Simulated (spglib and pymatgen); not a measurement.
## LiBi$_{3}$(ClO$_{2}$)$_{2}$: a form to analyse

Input:

```
CELL_PARAMETERS angstrom
      5.51429     0.00000     0.00000
      0.00000     2.75703     6.17286
      0.00000    -2.75703     6.17286
ATOMIC_POSITIONS crystal
  Li 0.50000 0.69881 0.69881
  Bi 0.00000 0.15296 0.15296
  Bi 0.00000 0.83973 0.83973
  Bi 0.50000 0.34312 0.34312
  Cl 0.00000 0.49325 0.49325
  Cl 0.50000 0.98347 0.98347
  O  0.24763 0.49377 0.00055
  O  0.75237 0.00055 0.49377
  O  0.75237 0.49377 0.00055
  O  0.24763 0.00055 0.49377
```

What is the symmetry of this crystal? Give space group, standard cell and sites.

Orthorhombic, point group mm2, Pearson symbol oS20; the primitive cell holds 10 atoms. Sites, in one of the equivalent choices of origin:

Space group Amm2 (No. 38); a = b = 5.514 Å, c = 12.346 Å, α = β = γ = 90.00°

| atom | site | symmetry | x | y | z |
|---|---|---|---|---|---|
| Li | 2b | mm2 | 0.5000 | 0.5000 | 0.8012 |
| Bi | 2a | mm2 | 0.0000 | 0.0000 | 0.8470 |
| Bi | 2a | mm2 | 0.0000 | 0.0000 | 0.1603 |
| Bi | 2b | mm2 | 0.5000 | 0.5000 | 0.1569 |
| Cl | 2a | mm2 | 0.0000 | 0.0000 | 0.5068 |
| Cl | 2b | mm2 | 0.5000 | 0.5000 | 0.5165 |
| O | 8f | 1 | 0.2476 | 0.2534 | 0.2528 |

The structure is the DFT-relaxed one (GGA, GGA+U or r2SCAN) of Materials Project entry mp-1222452. Worked out with spglib and pymatgen to 0.01 Å.
